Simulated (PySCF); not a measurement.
Gas-phase reaction: 3 InF3 + 2 O3 → 3 InF + 6 FO

Computed with PySCF and rigid-rotor harmonic-oscillator thermochemistry at 1 bar. † marks an energy on the PBE0/def2-TZVP geometry and frequencies; other levels use their own. MP2 freezes the core. Open shells (unrestricted): FO (multiplicity 2, electronic degeneracy 4); the rest are closed-shell singlets. Spin-orbit splitting is ignored; it lowers the true energy and changes the entropy of FO. In: scalar-relativistic def2 core potential, no spin-orbit coupling. MP2 isn't extrapolated to the basis-set limit; its ΔH°(298 K) is 2204.2 kJ in def2-SVP and 2179.5 kJ in def2-TZVPP. The harmonic model lacks anharmonicity and excited electronic states, which grow with temperature; levels with a mode under 35 cm⁻¹ are left out. Strong static correlation: O3.

| level | ΔE electronic, kJ | ΔH°(298 K), kJ | ΔS°(298 K), J/K | ΔG°(1800 K), kJ |
|---|---|---|---|---|
| M06-2X/def2-TZVP† | 1867 | 1847 | 605 | 788 |
| MP2/def2-TZVPP† | 2199 | 2180 | 605 | 1120 |
| PBE/def2-SVP | 1775 | 1759 | 596 | 719 |
| PBE0/def2-TZVP | 1767 | 1748 | 605 | 689 |
| r2SCAN/def2-TZVP† | 1851 | 1831 | 605 | 772 |
ΔH° is lowest at PBE0/def2-TZVP and highest at MP2/def2-TZVPP†. No reference value is set beside these.
